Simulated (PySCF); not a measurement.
Gas-phase reaction: i-Si₄H₁₀ ⇌ c-Si₃H₆ + SiH₄

Computed with PySCF and rigid-rotor harmonic-oscillator thermochemistry at 1 bar. † marks an energy on the PBE0/def2-TZVP geometry and frequencies; other levels use their own. MP2 freezes the core. 6-31G* has spherical d functions here. All species are closed-shell singlets. c-Si₃H₆: computed as isolated molecules; such fragments, hydroxides, amides, oligomers or adducts are transient or little studied in the gas. MP2 isn't extrapolated to the basis-set limit.

| level | ΔH°(298 K), kJ |
|---|---|
| BLYP/def2-TZVP† | 128 |
| HF/6-31G* | … |
| HF/def2-TZVP† | … |
| MP2/def2-SVP† | … |
| PBE/def2-SVP | … |
| PBE0/def2-SVP† | 145 |
| r2SCAN/def2-TZVP† | 142 |
| LDA/def2-TZVP† | 147 |
| ωB97X-V/def2-TZVP† | 152 |

Q: What belongs in the gaps?

A: 
- HF/6-31G*, ΔH°(298 K), kJ: 154
- HF/def2-TZVP†, ΔH°(298 K), kJ: 148
- MP2/def2-SVP†, ΔH°(298 K), kJ: 150
- PBE/def2-SVP, ΔH°(298 K), kJ: 139
